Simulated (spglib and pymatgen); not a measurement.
Space group I-4m2 (No. 119); a = b = 7.2793 Å, c = 5.4967 Å, α = β = γ = 90.00°

```csv
atom,site,symmetry,x,y,z
Sr,2a,-4m2,0.0000,0.0000,0.0000
In,2d,-4m2,0.5000,0.0000,0.2500
Au,8g,..2,0.3064,0.3064,0.0000
Au,2c,-4m2,0.0000,0.5000,0.2500
```

In the conventional cell, repeated periodically, the Au atom at (0.3064, 0.3064, 0.0000) of the first cell is replaced by Sc; no atom relaxes.

Task: Give the symmetry of the changed crystal and its independent sites.

Result: Monoclinic, point group 2 (order 2, from 8), Pearson symbol mS28. (No energy is implied.) Sites in one of the equivalent settings:

Space group C2 (No. 5); a = 10.294 Å, b = 10.294 Å, c = 5.497 Å, α = 90.00°, β = 90.00°, γ = 90.00°

```tsv
atom	site	symmetry	x	y	z
Sr	2a	2	0.0000	0.0000	0.0000
In	4c	1	0.2500	0.2500	0.2500
Au	2b	2	0.5000	0.6936	0.5000
Au	4c	1	0.3064	0.0000	0.0000
Sc	2a	2	0.0000	0.3064	0.0000
Au	4c	1	0.3064	0.5000	0.5000
Au	4c	1	0.7500	0.7500	0.7500
Sr	2b	2	0.0000	0.5000	0.5000
Au	2a	2	0.0000	0.6936	0.0000
Au	2b	2	0.5000	0.3064	0.5000
```

Coordinates from mp-1218230 of the Materials Project (computed, not measured). Analysis: spglib and pymatgen, 0.01 Å.
